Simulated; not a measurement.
Job for the program: R-CCSD(T)/cc-pVDZ on GeH4Se2 (SMILES [SeH][GeH2][SeH]), a point of a torsion scan. The run froze 42 orbitals, filled d shells among them.

Input for the program:
```yaml
crystal:
  periodic: [false, false, false]
  atoms:
    - {symbol: Se, position_ang: [-1.89175141, 0.91062533, -0.07547606]}
    - {symbol: Ge, position_ang: [-0.21554028, -0.73097997, 0.02841539]}
    - {symbol: Se, position_ang: [1.89880281, -0.02344502, -0.69116690]}
    - {symbol: H, position_ang: [-0.98144374, 2.00634180, 0.14327689]}
    - {symbol: H, position_ang: [-0.62949550, -1.87456724, -0.87401771]}
    - {symbol: H, position_ang: [-0.11925953, -1.29583379, 1.44088409]}
    - {symbol: H, position_ang: [1.99993058, 1.01304821, 0.30787612]}
basis:
  gaussian:
    orbitals: cc-pVDZ
magnetization: {spin_polarized: false}
correlation: {method: ccsd_t, electrons: outside_noble_gas}
scf: {lower_state_search: off}
```

Question: Give the final energy of this run.

Answer: -6877.7216 hartree (reference determinant -6877.3349, T1 diagnostic 0.010).

Question: How many basis functions does it have, and what does it roughly cost on one machine?

Answer: 101 functions; about 7 core-seconds (a rough figure).
